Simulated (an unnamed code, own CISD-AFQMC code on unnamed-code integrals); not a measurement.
F2Si, SMILES `F[Si]F` (lower singlet) (charge 0, multiplicity 1). This singlet lies 3.20 eV below the relaxed triplet at the level composite: frozen-core CCSD(T) with HF/cc-pVQZ and the correlation energy extrapolated as X^-3 from cc-pVTZ and cc-pVQZ, plus CCSDT(Q) minus CCSD(T) in cc-pVDZ // PBE0-D3(BJ)/def2-TZVP (unnamed code).

Cartesian coordinates (Å):
SMILES: F[Si]F
```xyz
3

F     -1.2315    -0.3423     0.0000
Si    -0.0006     0.6823     0.0000
F      1.2321    -0.3401     0.0000
```
Charge 0, multiplicity 1.

Frozen-core energies in cc-pVDZ from the unnamed code at a geometry from PBE0-D3(BJ)/def2-TZVP; the HF reference has <S^2> = 0.00 and the T1 diagnostic is 0.016.

```tsv
level	energy (Ha)
HF	-487.89401
MP2	-488.34676
CCSD	-488.35944
```

Task: Estimate the energies of CCSD(T), CCSDT, phaseless AFQMC, CISD trial (own CISD-AFQMC code on the unnamed code integrals; ±0.31 mHa) and CCSDT(Q), and give each level's difference from CCSDT(Q).

Result: 
| level | energy (Ha) | difference from CCSDT(Q) (mHa) |
|---|---|---|
| MP2 | -488.34676 | 23.07 |
| CCSD | -488.35944 | 10.39 |
| CCSD(T) | -488.36817 | 1.66 |
| CCSDT | -488.36867 | 1.16 |
| phaseless AFQMC, CISD trial (own CISD-AFQMC code on the unnamed code integrals; ±0.31 mHa) | -488.36970 | 0.13 |
| CCSDT(Q) | -488.36983 | 0.00 |
